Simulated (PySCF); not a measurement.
Gas-phase reaction: AlH3 + Cl2 = AlHCl2 + 2 H

Computed with PySCF (xtb for GFN2) and rigid-rotor harmonic-oscillator thermochemistry at 1 bar. † marks an energy on the PBE0/def2-TZVP geometry and frequencies; other levels use their own. MP2 and CCSD(T) freeze the core. Open shells (unrestricted): H (multiplicity 2); the rest are closed-shell singlets. GFN2 has no spin-polarisation term. AlH3, AlHCl2: computed as isolated molecules; such fragments, hydroxides, amides, oligomers or adducts are transient or little studied in the gas. MP2 isn't extrapolated to the basis-set limit; its ΔH°(298 K) is -132.7 kJ in def2-SVP and -100.7 kJ in def2-TZVPP. CCSD(T) isn't extrapolated to the basis-set limit; its ΔH°(298 K) is -87.1 kJ in def2-SVP and -57.3 kJ in def2-TZVPP. The harmonic model lacks anharmonicity and excited electronic states, which grow with temperature; levels with a mode under 35 cm⁻¹ are left out.

ΔH° and ΔS° at 298 K: CCSD(T)/def2-SVP† -87 kJ, 88 J/K; CCSD(T)/def2-TZVPP† -57 kJ, 88 J/K; GFN2-xTB 128 kJ, 88 J/K; HF/def2-TZVP† -165 kJ, 88 J/K; MP2/def2-SVP† -133 kJ, 88 J/K.

**Question.** With the heat capacities included, give log10 K (1 bar) at 1000, 1200, 1600, 1800, 2500 K from CCSD(T)/def2-SVP†, CCSD(T)/def2-TZVPP†, GFN2-xTB, HF/def2-TZVP†, MP2/def2-SVP†.

**Answer.** 
```json
[
 {"T (K)": "1000", "CCSD(T)/def2-SVP†": "9.7", "CCSD(T)/def2-TZVPP†": "8.2", "GFN2-xTB": "-1.5", "HF/def2-TZVP†": "13.8", "MP2/def2-SVP†": "12.1"},
 {"T (K)": "1200", "CCSD(T)/def2-SVP†": "9.1", "CCSD(T)/def2-TZVPP†": "7.8", "GFN2-xTB": "-0.3", "HF/def2-TZVP†": "12.5", "MP2/def2-SVP†": "11.1"},
 {"T (K)": "1600", "CCSD(T)/def2-SVP†": "8.3", "CCSD(T)/def2-TZVPP†": "7.4", "GFN2-xTB": "1.3", "HF/def2-TZVP†": "10.9", "MP2/def2-SVP†": "9.8"},
 {"T (K)": "1800", "CCSD(T)/def2-SVP†": "8.1", "CCSD(T)/def2-TZVPP†": "7.2", "GFN2-xTB": "1.8", "HF/def2-TZVP†": "10.4", "MP2/def2-SVP†": "9.4"},
 {"T (K)": "2500", "CCSD(T)/def2-SVP†": "7.6", "CCSD(T)/def2-TZVPP†": "7.0", "GFN2-xTB": "3.0", "HF/def2-TZVP†": "9.2", "MP2/def2-SVP†": "8.5"}
]
```
